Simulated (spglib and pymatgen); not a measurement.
Simulated powder pattern, Cu Kα, λ = 1.54184 Å (kinematic, ideal powder, no thermal factors, no anomalous dispersion; the 14 strongest lines at most, above 1 %, up to 2θ = 90°):

| 2θ (°) | I/Imax (%) |
|---|---|
| 26.80 | 81 |
| 28.18 | 54 |
| 30.35 | 100 |
| 39.28 | 33 |
| 47.32 | 65 |
| 51.25 | 68 |
| 55.22 | 10 |
| 55.99 | 45 |
| 57.26 | 16 |
| 63.13 | 7.7 |
| 72.32 | 23 |
| 77.37 | 13 |
| 81.28 | 16 |
| 88.08 | 10 |

Problem. Pick the candidate that matches the pattern.
(A) InP, P6₃mc (No. 186), a = b = 4.1681 Å, c = 6.8400 Å, α = β = 90.00°, γ = 120.00°
(B) MnP4, Cc (No. 9), a = 5.1037 Å, b = 10.5471 Å, c = 10.8823 Å, α = γ = 90.00°, β = 93.75°
(C) Li2Ga7, Cm (No. 8), a = 12.1407 Å, b = 8.3754 Å, c = 7.3616 Å, α = γ = 90.00°, β = 115.28°
(D) GaP, P6₃mc (No. 186), a = b = 3.8417 Å, c = 6.3329 Å, α = β = 90.00°, γ = 120.00°

Solution. D, GaP, P6₃mc (No. 186), a = b = 3.8417 Å, c = 6.3329 Å, α = β = 90.00°, γ = 120.00°

Other candidates: MnP4, DFT-relaxed, Materials Project mp-1105127; InP, DFT-relaxed, Materials Project mp-966800; Li2Ga7, DFT-relaxed, Materials Project mp-1222769.

Coordinates from mp-8882 of the Materials Project (computed, not measured). Analysis: spglib and pymatgen, 0.01 Å.
